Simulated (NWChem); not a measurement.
# CH4ClFOSi; SMILES CO[SiH](F)Cl

```xyz
9

Si     0.2670    -0.0572     0.3814
F      1.7476     0.0924    -0.2850
Cl    -0.5003    -1.8908    -0.1228
O     -0.7587     1.0742    -0.2498
C     -0.6015     2.4759    -0.0743
H      0.4331     0.0709     1.8570
H      0.2755     2.8613    -0.6387
H     -0.4794     2.7539     0.9975
H     -1.5121     2.9773    -0.4579
```
Atoms are numbered in this order, from 1.

All runs: NWChem. Structure relaxed at the PBE-D3(BJ)/def2-SVP level.

Problem. Taking TPSS/pcseg-2 as the yardstick, which of these has the fewest basis functions while keeping “dipole (D)” within 0.1 D of it: TPSS/def2-SVP; TPSS/pcseg-1; TPSS/STO-3G; TPSS/aug-pcseg-1?

Solution. TPSS/def2-SVP.
| level | basis functions | dipole (D) | relative time (rough) |
|---|---|---|---|
| TPSS/STO-3G | 37 | 3.10 | 1 |
| TPSS/pcseg-1 | 98 | 2.76 | 4 |
| TPSS/def2-SVP | 98 | 2.40 | 3 |
| TPSS/aug-pcseg-1 | 159 | 2.35 | 10 |
| TPSS/pcseg-2 | 214 | 2.43 | 20 |

The yardstick is one finite set, not the basis-set limit.
